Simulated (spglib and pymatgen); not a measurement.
K5BaNbAs4 in Cc

Space group Cc (No. 9); a = 10.4267 Å, b = 18.2912 Å, c = 8.1924 Å, α = 90.00°, β = 91.24°, γ = 90.00°

| atom | site | symmetry | x | y | z |
|---|---|---|---|---|---|
| K | 4a | 1 | 0.0044 | 0.5296 | 0.1090 |
| K | 4a | 1 | 0.2074 | 0.7335 | 0.1098 |
| K | 4a | 1 | 0.4946 | 0.6405 | 0.2869 |
| K | 4a | 1 | 0.2800 | 0.4323 | 0.3014 |
| K | 4a | 1 | 0.2166 | 0.0701 | 0.7790 |
| Ba | 4a | 1 | 0.2988 | 0.2349 | 0.1057 |
| Nb | 4a | 1 | 0.4983 | 0.1668 | 0.5017 |
| As | 4a | 1 | 0.4962 | 0.1713 | 0.8095 |
| As | 4a | 1 | 0.0013 | 0.2022 | 0.8988 |
| As | 4a | 1 | 0.3010 | 0.1038 | 0.3905 |
| As | 4a | 1 | 0.2014 | 0.6041 | 0.4149 |

Task: Decompose the zone-centre vibrations into irreducible representations and say which are IR or Raman active.

Result: Point group m, 22 atoms in the primitive cell, 66 modes. Γ = 33A' + 33A''. Acoustic: 2A' + A''. IR active: 31A' + 32A''. Raman active: 31A' + 32A''. Silent: none. (Labels as in phonopy's character tables, standard setting.)

Coordinates from mp-1223953 of the Materials Project (computed, not measured). (spglib and pymatgen; tolerance 0.01 Å.)
